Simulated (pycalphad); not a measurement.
Computed with pycalphad from the COST 507 light-alloy database (1999), at 1 atm. The data set is of 1999 and partly superseded. Amounts are mole fractions of atoms.

Task: Give the equilibrium state of Al-93.5Zn (at.%) at 217 °C.

Result: hcp (Zn), fraction 0.938, with 99.20 Zn at.%; fcc, fraction 0.062, with 7.0 Zn at.%.
